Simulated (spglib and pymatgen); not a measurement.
```
CELL_PARAMETERS angstrom
     -1.89488     2.44326     2.68013
      1.89488    -2.44326     2.68013
      1.89488     2.44326    -2.68013
ATOMIC_POSITIONS crystal
  Ca 0.00000 0.00000 0.00000
  C  0.37124 0.50000 0.87124
  C  0.62876 0.50000 0.12876
```

**Question.** Give the reciprocal lattice vectors (with 2π) and the volume of the Brillouin zone.

**Answer.** rows in 1/Å:
```
0.0000  1.2858  1.1722
1.6579  0.0000  1.1722
1.6579  1.2858  0.0000
```

Zone volume 4.998 Å⁻³.

**Question.** Reduce the Γ-centred 11×11×11 Monkhorst–Pack mesh by symmetry and time reversal: how many points are left?

**Answer.** 216 of 1331.

Structure: Materials Project mp-2382752, relaxed with DFT. Worked out with spglib and pymatgen to 0.01 Å.
